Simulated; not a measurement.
# Li2HgTe2 (built on the sites of a database entry of K2HgO2): a soft mode frozen in, part 3 of 3

Aim: this structure of Li2HgTe2 (built on the sites of a database entry of K2HgO2) is to be tested for unstable modes, and one is followed downhill.

DFT LDA, scalar-relativistic, plane waves, PAW.

So far. Step 4 (The mode frozen in, largest atomic shift 0.6 Å): The run ends at a pressure of -0.89 GPa, with forces up to 0.14 eV/Å. Step 5 (Energy along the mode, all amplitudes (two of the runs …): The lowest of the steps tried is the last one, at 0.6 Å, 18.5 meV/atom below the parent; the bottom of the well need not coincide with a step.

The structure was built from a prototype and need not be the compound's stable phase.

## Step 7: The new phase in its own primitive cell

The relaxed structure is symmetrised, reduced to its primitive cell and relaxed tightly, as its phonons need.

input.yaml

```yaml
crystal:
  lattice:
    - [7.3668566045, -2.104441136, 0.0]
    - [7.3668566045, 2.104441136, 0.0]
    - [-0.0665577246, 0.0, 4.0871291385]
  atoms:
    - { symbol: Li, position: [0.3277601366, 0.3277601366, 0.1218523042] }
    - { symbol: Li, position: [0.6722398634, 0.6722398634, 0.8781476958] }
    - { symbol: Hg, position: [0.0, 0.0, 0.0] }
    - { symbol: Te, position: [0.149833144, 0.149833144, 0.3611113966] }
    - { symbol: Te, position: [0.850166856, 0.850166856, 0.6388886034] }
kpoints:
  mp_grid: { grid: [8, 8, 8] }
hamiltonian:
  xc: lda
scf:
  occupations: { method: gaussian, width: 0.01 }
output:
  forces: true
  stress: true
  eigenvalues: true
relax:
  adjacent_minimum: "off"
  f_tol: 0.001
  max_steps: 60
  cell: { stress_tol: 0.01 }
```

Launch:

```bash
> dft run input.yaml --threads 8 --pin off --max-ram 14336MiB --backend cpu --events-out ev --progress --plain --runs-dir out
```

Numbers of over 12 decimals in the logs are rounded to 6 here.

The log of the run:

```text
[...]
Crystal: 5 atoms, lattice volume = 126.726 Å³
Basis set: ecut = 420 eV, 2469 PW (Γ)
Bands: 35, of which v1, the nominal top of the filled ones, is band 29 counted from 1 (28 counted from 0)
Symmetry: 4 space group operations
[...]
k-points: 150 of 512
[...]
cell:  # Å, volume = 126.6993 Å³
    - [7.362572, -2.104821, 0.00346154]
    - [7.362572, 2.104821, 0.00346154]
    - [-0.064599, 0, 4.087862]
  atoms:
    - { symbol: Li, position: [0.327776, 0.327776, 0.121606] }
    - { symbol: Li, position: [0.672224, 0.672224, 0.878394] }
    - { symbol: Hg, position: [0, 0, 0] }
    - { symbol: Te, position: [0.149797, 0.149797, 0.361213] }
    - { symbol: Te, position: [0.850203, 0.850203, 0.638787] }
[key lines of the parts left out:]
SCF converged after 6 iterations
Free energy (F): -27582.915794 eV
Fermi energy:    7.518833 eV
P = ⅓ Tr σ = -0.0011 GPa (-0.011 kbar)
```

Elapsed: 18 s, on 8 threads of Arm Neoverse V2, shared host; peak memory 0.9 GiB.

Little changed from the start: no atom moved by 0.005 Å and no cell edge by 0.1 %.

Numbers from this step:

```
pressure           : -0.001096 GPa
gap on the k-mesh  : 0.1433 eV
volume per atom    : 25.34 Å³
direct gap on mesh : 0.4140 eV
```

The largest force component left is 0.26 meV/Å and the pressure is -0.001 GPa, within the tolerances set. The cell now holds 25.34 Å³/atom.

## Step 8: Modes of the new phase, k-mesh 8×8×8

A relaxed structure may still be a saddle point, so its zone-centre modes are computed. No field response is asked.

input.yaml

```yaml
crystal:
  lattice:
    - [7.3625718529, -2.1048209765, 0.0034615383]
    - [7.3625718529, 2.1048209765, 0.0034615383]
    - [-0.0645985529, 0.0, 4.0878622233]
  atoms:
    - { symbol: Li, position: [0.3277761077, 0.3277761077, 0.1216059454] }
    - { symbol: Li, position: [0.6722238923, 0.6722238923, 0.8783940546] }
    - { symbol: Hg, position: [0.0, 0.0, 0.0] }
    - { symbol: Te, position: [0.1497973398, 0.1497973398, 0.361213147] }
    - { symbol: Te, position: [0.8502026602, 0.8502026602, 0.638786853] }
kpoints:
  mp_grid: { grid: [8, 8, 8] }
hamiltonian:
  xc: lda
scf:
  occupations: { method: gaussian, width: 0.01 }
output:
  eigenvalues: true
phonons:
  method: dfpt
```

The log of the run:

```text
[...]
Crystal: 5 atoms, lattice volume = 126.699 Å³
Basis set: ecut = 420 eV, 2469 PW (Γ), exchange–correlation on 108×108×60 points (8 copies of the dense FFT grid, shifted against one another)
Bands: 35, of which v1, the nominal top of the filled ones, is band 29 counted from 1 (28 counted from 0)
Symmetry: 4 space group operations
k-points: 150 of 512 (irreducible under 2 space group operations, time reversal used)
[...]
SCF iter   1: F=—  HF=-27582.929212 eV  |F-HF|=—  |Δ(HF+E_count)|=         —  Δρ=4.62e-3  dr2=1.39e-2  ethr=1.77e-3  ⟨swp⟩=7.6  Hψ=23066  notcnv=0
[...]
SCF iter  10: F=-27582.915794 eV  HF=-27582.915794 eV  |F-HF|=1.09e-11  |Δ(HF+E_count)|=  2.18e-11  Δρ=7.11e-8  dr2=9.69e-12  ethr=1.00e-12  ⟨swp⟩=10.3  Hψ=30945  notcnv=0
SCF 1 converged in 10 iterations: F = -27582.915794 eV  dr2 = 9.69e-12
[...]
SCF converged after 10 iterations
Free energy (F): -27582.915794 eV
[...]
Internal energy: -27582.915794 eV  (E = F + TS)
E sigma→0 (E₀):  -27582.915794 eV
Fermi energy:    7.518834 eV
[...]
--- Band table (eV; the first three rows and the last of 150) ---
  k-point 0: bands = [... 25 lower, 6.0777, 6.2591, 6.4831, 6.4974, 8.2166, 9.9886, 11.3914, 11.5539, ... 2 higher]
  k-point 1: bands = [... 25 lower, 5.7441, 6.0543, 6.5063, 6.6111, 8.5306, 10.1175, 11.6219, 11.6431, ... 2 higher]
  k-point 2: bands = [... 25 lower, 4.7942, 6.0445, 6.2458, 6.9125, 8.8361, 10.3138, 11.7205, 11.8144, ... 2 higher]
  k-point 149: bands = [... 25 lower, 5.3251, 5.9979, 6.7664, 7.1765, 7.5905, 8.7507, 10.9838, 11.2913, ... 2 higher]
[...]
ASR residual: 4.454e-5 → 0.000e0 eV/Å²; symmetrization residual: 2.167e-6 eV/Å²
  ASR residual per site (eV/Å²): 1.43e-5 1.43e-5 4.45e-5 3.21e-5 3.21e-5
[...]
```

Elapsed: 100 s, on 8 threads; peak memory 2.3 GiB; 12 min of CPU time.

This step gave:

| Quantity | Value |
| --- | --- |
| sum-rule residual before enforcement | 4.45e-5 eV/Å² |
| point group | 2/m |
| highest optical mode at the zone centre (no LO-TO term) | 264.3 cm⁻¹ |
| lowest optical zone-centre mode | 20.95 cm⁻¹ |

Without the LO-TO term. Patterns of degenerate modes are one choice out of their space. Modes at Γ, with each element's share of the kinetic energy:

```csv
mode,frequency (cm⁻¹),symmetry,Li %,Hg %,Te %
1,0.0,acoustic,3,43,54
2,0.0,acoustic,3,43,54
3,0.0,acoustic,3,43,54
4,20.9,Bu,5,56,39
5,21.5,Bg,3,0,97
6,38.8,Au,2,57,41
7,73.0,Ag,2,0,98
8,132.8,Ag,9,0,91
9,150.5,Bu,93,3,4
10,169.9,Ag,90,0,10
11,192.4,Bu,0,55,45
12,199.2,Au,95,0,5
13,221.6,Bg,97,0,3
14,264.0,Bu,96,1,3
15,264.3,Ag,98,0,2
```

Displacements in mode 4 (20.9 cm⁻¹), the largest set to 1:
```
Li1 -0.10  0.00 -1.00
Li2 -0.10  0.00 -1.00
Hg3 -0.43  0.00  0.75
Te4  0.34  0.00 -0.53
Te5  0.34  0.00 -0.53
```

Displacements in mode 6 (38.8 cm⁻¹), the largest set to 1:
```
Li1  0.00 -0.72  0.00
Li2  0.00 -0.72  0.00
Hg3  0.00  1.00  0.00
Te4  0.00 -0.75  0.00
Te5  0.00 -0.75  0.00
```

Before it was imposed, the acoustic sum rule was missed by 4.5e-5 eV/Å². Small misses are needed for a sound result but don't prove that mesh and cutoff are converged. The lowest optical mode is real, 20.9 cm⁻¹.

## Step 9: The phases reached

The phases reached along the modes that were followed are set side by side.

Energies are those of the first relaxation, on the mesh of the frozen mode; space group, volume and gap are those of the last relaxation. Phases, by row:

```csv
mode frozen in,space group,energy from parent (meV/atom),volume (Å³/atom),gap on mesh (eV),lowest zone-centre optical mode (cm⁻¹),largest shift (Å)
parent,I4/mmm,0,27.87,0.102,–,–
"q = (0, 0, 0), 42i cm⁻¹",C2/m,-66.34,25.34,0.143,21,0.876
"q = (0, 0, 0), 42i cm⁻¹",C2/m,-66.34,25.34,0.143,20.9,0.876
```

## Step 10: Outcome

```yaml
unstable_mode_of_the_parent: q = (0, 0, 0), 42i cm⁻¹
depth_at_the_lowest_point_sampled: 18.5 meV/atom
largest_atomic_shift_at_that_point: 0.6 Å
space_group_reached_within_0p01_a: C2/m
energy_gained_over_the_parent_first_relaxation_on_the_mesh_of_the_frozen_mode: 66.3 meV/atom
volume_per_atom_phase_reached: 25.3 Å³
gap_on_the_k_mesh_phase_reached: 0.143 eV
lowest_optical_zone_centre_mode_phase_reached: 20.9 cm⁻¹
highest_optical_mode_at_the_zone_centre_no_lo_to_term_phase_reached: 264 cm⁻¹
```

Along this mode the structure falls into C2/m, 66.3 meV/atom below the parent. At the parent's cell the well is 18.53 meV/atom deep on the steps tried, with its lowest point at a shift of 0.6 Å. That is the last step tried, so the steps alone don't bracket the bottom of the well. Relaxing atoms and cell changes the gain by +47.82 meV/atom against the lowest step (energies at zero smearing). Most of the total comes from this relaxation. The new phase has no imaginary mode at the zone centre of its cell; other wavevectors were not checked. Each path keeps the symmetry of its pattern, so a lower phase may lie along a pattern not tried. Spin-orbit coupling is left out, which can matter for the heavy elements here. The starting cell was built on a prototype and not taken from a measurement, so the phase need not exist.

[Logs are printed without paths, hosts, clocks, repeated set-up lines and the standing remarks that a program may print on its own settings, such as how far it seeks lower states.]

[Hosts, paths, dates, database ids (printed as entryN), source tags and the programs' standing remarks are cut or masked in the printed files.]
